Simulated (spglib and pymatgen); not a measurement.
Space group Pnma (No. 62); a = 5.928 Å, b = 8.178 Å, c = 5.678 Å, α = β = γ = 90.00°

| atom | site | symmetry | x | y | z |
|---|---|---|---|---|---|
| Ca | 4c | .m. | 0.0607 | 0.2500 | 0.9820 |
| Pb | 4b | -1 | 0.0000 | 0.0000 | 0.5000 |
| O | 8d | 1 | 0.1953 | 0.5660 | 0.1900 |
| O | 4c | .m. | 0.4400 | 0.2500 | 0.1262 |

All Ca atoms are moved by 0.15 Å along [010], the rest is kept.

Which space group has the crystal after this change?

Orthorhombic, point group mm2 (order 4, from 8), Pearson symbol oP20. Geometry alone; nothing is said of energy. Sites in one of the equivalent settings:

Space group Pna2₁ (No. 33); a = 5.928 Å, b = 5.678 Å, c = 8.178 Å, α = β = γ = 90.00°

```
atom  site  symmetry       x       y       z
----  ----  --------  ------  ------  ------
Ca      4a         1  0.4393  0.4820  0.2317
Pb      4a         1  0.0000  0.5000  0.0000
O       4a         1  0.1953  0.1900  0.0660
O       4a         1  0.1953  0.1900  0.4340
O       4a         1  0.0600  0.6262  0.2500
```

The structure is the DFT-relaxed one (GGA, GGA+U or r2SCAN) of Materials Project entry mp-20079. (spglib and pymatgen; tolerance 0.01 Å.)
